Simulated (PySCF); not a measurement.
Gas-phase reaction: 3 N + CH4 + C2H5 ⇌ 3 CH2NH

Method: PySCF energies (xtb for GFN2) plus ideal-gas RRHO corrections (1 bar). S°(298 K) at PBE0/def2-TZVP differs from the NASA 1993 table for C2H5 (+9 J/mol/K); whether the harmonic model or the table's entry is off was not settled. † marks an energy on the PBE0/def2-TZVP geometry and frequencies; other levels use their own. CCSD(T) freezes the core. 6-31G* has spherical d functions here. Open shells (unrestricted): N (multiplicity 4), C2H5 (multiplicity 2); the rest are closed-shell singlets. GFN2 has no spin-polarisation term. B3LYP is the form with VWN-RPA correlation. CH2NH: computed as isolated molecules; such fragments, hydroxides, amides, oligomers or adducts are transient or little studied in the gas. CCSD(T) isn't extrapolated to the basis-set limit; its ΔH°(298 K) is -1036.5 kJ in def2-SVP and -1113.0 kJ in def2-TZVPP. The harmonic model lacks anharmonicity and excited electronic states, which grow with temperature; levels with a mode under 35 cm⁻¹ are left out. Internal rotation in C2H5 is treated as a harmonic vibration of one conformer, which makes the entropy rough.

```tsv
level	ΔE electronic, kJ	ΔH°(298 K), kJ	ΔS°(298 K), J/K	ΔG°(2500 K), kJ
B3LYP/6-31G*	-1187	-1158	-220	-531
B3LYP/def2-TZVP†	-1242	-1211	-221	-580
CCSD(T)/def2-SVP†	-1067	-1036	-221	-405
GFN2-xTB	-2307	-2286	-224	-1662
HF/def2-TZVP†	-422	-391	-221	240
PBE/def2-TZVP†	-1345	-1314	-221	-683
PBE0/def2-QZVP†	-1223	-1192	-221	-561
```
ΔH° is lowest at GFN2-xTB and highest at HF/def2-TZVP†. No reference value is set beside these.
